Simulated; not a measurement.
System: Li₃, charge 0, multiplicity 2. SMILES: [Li][Li][Li]

Atoms: Li1, Li2, Li3. Bonds: Li1-Li2, Li1-Li3.

Bond lengths (Å) and angles (degrees) optimised at HF/3-21G with the program; PBE/6-31G* with the program; MP2/6-31G* with the program, each started from the B3LYP-D3(BJ)/def2-TZVP structure of the last column. A row stands for all coordinates that are equal there. 6-31G* holds six Cartesian d functions. No wavenumbers were computed at PBE/6-31G*, MP2/6-31G*, so these may be saddle points.

```tsv
coordinate	HF/3-21G	PBE/6-31G*	MP2/6-31G*	B3LYP-D3(BJ)/def2-TZVP
Li1-Li2	2.876	2.809	2.829	2.785
Li2-Li1-Li3	68.0	72.6	75.5	75.1
```

Mean signed difference of all 2 bond lengths from B3LYP-D3(BJ)/def2-TZVP: HF/3-21G 0.091 Å, PBE/6-31G* 0.024 Å, MP2/6-31G* 0.044 Å.
